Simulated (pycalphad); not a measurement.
All values are pycalphad results on the COST 507 light-alloy database (1999) (1 atm), not direct measurements. The database dates from 1999; later assessments differ in places, in temperatures and in the compounds included. Diffusion is slow at the low end, where real alloys seldom reach equilibrium.

## Mg-8.052Cu-2.745Al (wt.%): equilibrium cooling sequence

| T (K) | phases above | phases below |
|---|---|---|
| 883.0 | LIQUID | HCP_A3 + LIQUID |
| 800.9 | HCP_A3 + LIQUID | HCP_A3 + LAVES_C15 + LIQUID |
| 799.4 | HCP_A3 + LAVES_C15 + LIQUID | HCP_A3 + LAVES_C15 |
| 600.2 | HCP_A3 + LAVES_C15 | HCP_A3 + LAVES_C15 + LAVES_C36 |
| 441.3 | HCP_A3 + LAVES_C15 + LAVES_C36 | HCP_A3 + LAVES_C36 |

Changes were sought between steps of 25 K, so a narrower field can be missed.

Database names, with the compositions (at.%) that they take in these runs: LAVES_C15: Cu 39-42 Mg 33 Al 25-27; LAVES_C36: Cu 35-37 Mg 33 Al 30-32. HCP_A3 is hcp.
